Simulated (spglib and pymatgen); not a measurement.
CsSiBiS$_{4}$ in P2₁/c

Space group P2₁/c (No. 14); a = 9.498 Å, b = 7.127 Å, c = 13.106 Å, α = γ = 90.00°, β = 108.09°

| atom | site | symmetry | x | y | z |
|---|---|---|---|---|---|
| Cs | 4e | 1 | 0.4267 | 0.2393 | 0.1048 |
| Si | 4e | 1 | 0.1760 | 0.7353 | 0.1534 |
| Bi | 4e | 1 | 0.0543 | 0.8473 | 0.3707 |
| S | 4e | 1 | 0.2091 | 0.9910 | 0.2426 |
| S | 4e | 1 | 0.0565 | 0.2060 | 0.4416 |
| S | 4e | 1 | 0.2138 | 0.5100 | 0.2642 |
| S | 4e | 1 | 0.3062 | 0.7313 | 0.0477 |

Problem. Decompose the zone-centre vibrations into irreducible representations and say which are IR or Raman active.

Solution. Point group 2/m, 28 atoms in the primitive cell, 84 modes. Γ = 21Ag + 21Bg + 21Au + 21Bu. Acoustic: Au + 2Bu. IR active: 20Au + 19Bu. Raman active: 21Ag + 21Bg. Silent: none. (Labels as in phonopy's character tables, standard setting.)

The structure is the DFT-relaxed one (GGA, GGA+U or r2SCAN) of Materials Project entry mp-558426. Analysis: spglib and pymatgen, 0.01 Å.
